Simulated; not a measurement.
Refining one setting for BaTe (Fm-3m, 2 atoms in the cell)

```xyz
2
Lattice="0.0000 3.4694 3.4694 3.4694 0.0000 3.4694 3.4694 3.4694 0.0000" Properties=species:S:1:pos:R:3 pbc="T T T"
Ba     0.0000     0.0000     0.0000
Te     3.4694     3.4694     3.4694
```

Method of the run: HSE06, default PAW files made with PBE (plane waves).

The starting cell comes from a database of computed structures (which also holds hypothetical and non-ambient phases and stackings), without a prior relaxation at this level. Its lattice was rescaled by a random factor within 2.5 % of one. Spin-orbit coupling is off. The program's pressure includes its estimate of the finite-basis (Pulay) stress.

Held fixed: basis.ecutwfc = 420 eV; hamiltonian.xc = hse06; hamiltonian.pseudopotentials = {kind: paw} (the program's default PAW files); scf.occupations.method = fixed.

ΔF is the free energy per atom less that of the last row (5 5 5).

```
kpoints.mp_grid.grid  ΔF (meV/atom)  pressure (GPa)  gap on the mesh (eV)  k-points  iterations
--------------------  -------------  --------------  --------------------  --------  ----------
1 1 1                        3157.4           15.57                 3.188         1          13
2 2 2                         203.5            3.03                 2.200         3          12
3 3 3                          19.8            1.72                 2.511         4          12
4 4 4                           2.8            1.56                 2.231         8          13
5 5 5                          0.00            1.52                 2.334        10          13
```

Pressure within 1 GPa of the last row: from kpoints.mp_grid.grid = 3 3 3 on; the one before it is off by 1.5 GPa. The value it settles on is 1.5 GPa at this level of theory and with the other settings as held.

Gap on the mesh within 0.02 eV of the last row: only the last setting itself: the one before it still differs by 0.10 eV, so the series does not show convergence to this tolerance.

Gaps are taken between levels on the mesh.

Keys are those of the program.
